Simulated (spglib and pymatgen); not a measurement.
# Lu6WO12 structure problem

Given:

```yaml
crystal:
  lattice:
    - [4.76398, 2.75049, 3.01736]
    - [-4.76398, 2.75049, 3.01736]
    - [0.00000, -5.50097, 3.01736]
  atoms:
    - { symbol: Lu, position: [0.68001, 0.38931, 0.85608] }
    - { symbol: Lu, position: [0.31999, 0.61069, 0.14392] }
    - { symbol: Lu, position: [0.85608, 0.68001, 0.38931] }
    - { symbol: Lu, position: [0.14392, 0.31999, 0.61069] }
    - { symbol: Lu, position: [0.38931, 0.85608, 0.68001] }
    - { symbol: Lu, position: [0.61069, 0.14392, 0.31999] }
    - { symbol: W, position: [0.00000, 0.00000, 0.00000] }
    - { symbol: O, position: [0.08258, 0.30073, 0.96372] }
    - { symbol: O, position: [0.91742, 0.69927, 0.03628] }
    - { symbol: O, position: [0.96372, 0.08258, 0.30073] }
    - { symbol: O, position: [0.03628, 0.91742, 0.69927] }
    - { symbol: O, position: [0.30073, 0.96372, 0.08258] }
    - { symbol: O, position: [0.69927, 0.03628, 0.91742] }
    - { symbol: O, position: [0.41099, 0.57270, 0.82258] }
    - { symbol: O, position: [0.58901, 0.42730, 0.17742] }
    - { symbol: O, position: [0.82258, 0.41099, 0.57270] }
    - { symbol: O, position: [0.17742, 0.58901, 0.42730] }
    - { symbol: O, position: [0.57270, 0.82258, 0.41099] }
    - { symbol: O, position: [0.42730, 0.17742, 0.58901] }
```

Problem. What is the symmetry of this crystal? Give space group, standard cell and sites.

Solution. Trigonal, point group -3, Pearson symbol hR19; the primitive cell holds 19 atoms. Sites, in one of the equivalent choices of origin:

Space group R-3, hexagonal axes (No. 148); a = b = 9.528 Å, c = 9.052 Å, α = β = 90.00°, γ = 120.00°

```csv
atom,site,symmetry,x,y,z
Lu,18f,1,0.1191,0.4142,0.0249
W,3a,-3.,0.0000,0.0000,0.0000
O,18f,1,0.1851,0.0331,0.1157
O,18f,1,0.1911,0.2205,0.3979
```

Structure: Materials Project mp-756479, relaxed with DFT. Analysis: spglib and pymatgen, 0.01 Å.
